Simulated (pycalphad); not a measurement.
**Phase fractions of Li-5.2Al (at.%)**

All values are pycalphad results on the COST 507 light-alloy database (1999) (1 atm), not direct measurements. The data set is of 1999 and partly superseded. Amounts are mole fractions of atoms.

| T (K) | liquid | AL4LI9 | bcc |
|---|---|---|---|
| 560 | 1.000 | - | - |
| 540 | 0.969 | 0.031 | - |
| 520 | 0.934 | 0.066 | - |
| 500 | 0.907 | 0.093 | - |
| 480 | 0.886 | 0.114 | - |
| 460 | 0.870 | 0.130 | - |
| 440 | - | 0.167 | 0.833 |
| 420 | - | 0.168 | 0.832 |
| 400 | - | 0.168 | 0.832 |
| 380 | - | 0.169 | 0.831 |
| 360 | - | 0.169 | 0.831 |
| 340 | - | 0.169 | 0.831 |
| 320 | - | 0.169 | 0.831 |
| 300 | - | 0.169 | 0.831 |

Database names, with the compositions (at.%) that they take in these runs: AL4LI9: Li 69 Al 31.
